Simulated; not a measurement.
Breaking a bond: SeH, doublet.

- UHF/def2-SVP
- UMP2 = MP2 on UHF/def2-SVP, cores with 3d frozen
- UCCSD = unnamed code with CCSD on UHF/def2-SVP, cores with 3d frozen
- UCCSD(T) = unnamed code with CCSD(T) on UHF/def2-SVP, cores with 3d frozen
- CASSCF(7,5)/def2-SVP
- MRCISD+Q = FIC MRCISD+Q on CASSCF(7,5)/def2-SVP, cores with 3d frozen
- NEVPT2 = SC NEVPT2 on CASSCF(7,5)/def2-SVP, cores with 3d frozen
- NEVPT4(SD) = FIC NEVPT4(SD) on CASSCF(7,5)/def2-SVP, cores with 3d frozen
- UCCSDT = CCSDT on UHF/def2-SVP, cores with 3d frozen run with an electronic-structure code
- UCCSDT(Q) = CCSDT(Q) on UHF/def2-SVP, cores with 3d frozen
- UKS-PBE = unrestricted PBE/def2-SVP
- UKS-CAM-B3LYP = unrestricted CAM-B3LYP/def2-SVP
- FCI = full CI/def2-SVP, cores with 3d frozen

All curves are set to zero at 1.47 Å and compared with full CI in the same basis at 1.47, 1.52, 1.53, 1.64, 1.70, 1.82, 2.00, 2.20, 2.44, 2.64, 2.92, 3.23, 3.62, 3.99, 4.39, 5.26 Å.

Q: Order the methods by the spread of their error (largest minus smallest) over these points.

A: UCCSDT(Q) has the smallest spread and UHF the largest. In order (kcal/mol): UCCSDT(Q) 0.29, MRCISD+Q 0.37, UCCSDT 0.45, NEVPT4(SD) 0.53, NEVPT2 2.00, UCCSD(T) 2.51, UCCSD 4.00, UKS-CAM-B3LYP 6.84, CASSCF(7,5) 7.91, UKS-PBE 8.52, UMP2 13.35, UHF 24.00.

Errors against full CI at some of the points (kcal/mol):

```
method         1.82 Å  2.20 Å  2.92 Å  3.62 Å  5.26 Å
-------------  ------  ------  ------  ------  ------
UCCSDT(Q)         0.0     0.0    -0.1    -0.1    -0.2
MRCISD+Q          0.0    -0.1    -0.3    -0.4    -0.4
UCCSDT            0.0     0.1     0.0    -0.1    -0.3
NEVPT4(SD)       -0.1    -0.2    -0.5    -0.5    -0.5
NEVPT2           -0.8    -1.4    -1.8    -1.9    -2.0
UCCSD(T)          0.2     1.2     1.3    -0.1    -0.4
UCCSD             0.6     2.4     0.9    -0.7    -1.0
UKS-CAM-B3LYP     1.1     5.8     6.1     6.3     6.7
CASSCF(7,5)      -2.4    -4.8    -7.3    -7.8    -7.9
UKS-PBE          -1.8     0.2     5.5     6.3     6.7
UMP2              3.1    10.1    -0.6    -2.9    -3.2
UHF               4.1    -0.8   -16.7   -19.5   -19.9
```

The scan ran from 1.16 to 5.85 Å; beyond the distances shown full CI changes its symmetry label. The unrestricted determinant behind UHF, UMP2, UCCSD, UCCSD(T), UCCSDT, UCCSDT(Q) is spin-contaminated at 2.00 to 5.26 Å (<S²> up to 1.8, against 0.75 for a pure doublet). The unrestricted determinant behind UKS-PBE is spin-contaminated at 2.44 to 5.26 Å (<S²> up to 1.8, against 0.75 for a pure doublet). The unrestricted determinant behind UKS-CAM-B3LYP is spin-contaminated at 2.20 to 5.26 Å (<S²> up to 1.8, against 0.75 for a pure doublet).
